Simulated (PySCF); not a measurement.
Precursor series Zr F-OH. Gas-phase values, no solvent. One relaxed conformer stands for each flexible species; it need not be the lowest.

The numbers are results of PySCF with B3LYP-D3(BJ)/def2-TZVP // r2SCAN-D4/def2-SVP, not measurements. B3LYP has the VWN-RPA correlation part, as in Gaussian. 

```json
[
 {"species": "0 of 4 F replaced by OH ([Zr(F)4])", "LUMO (eV)": "-1.67", "coordination number": "4", "HOMO–LUMO gap (eV)": "10.24"},
 {"species": "1 of 4 F replaced by OH ([Zr(F)3(OH)])", "LUMO (eV)": "___", "coordination number": "4", "HOMO–LUMO gap (eV)": "8.97"},
 {"species": "2 of 4 F replaced by OH ([Zr(F)2(OH)2])", "LUMO (eV)": "-0.70", "coordination number": "___", "HOMO–LUMO gap (eV)": "8.60"},
 {"species": "3 of 4 F replaced by OH", "LUMO (eV)": "-0.49", "coordination number": "4", "HOMO–LUMO gap (eV)": "___"},
 {"species": "4 of 4 F replaced by OH", "LUMO (eV)": "-0.27", "coordination number": "4", "HOMO–LUMO gap (eV)": "7.91"}
]
```

What belongs in the gaps?


- 1 of 4 F replaced by OH ([Zr(F)3(OH)]), LUMO (eV): -1.02
- 2 of 4 F replaced by OH ([Zr(F)2(OH)2]), coordination number: 4
- 3 of 4 F replaced by OH, HOMO–LUMO gap (eV): 8.14
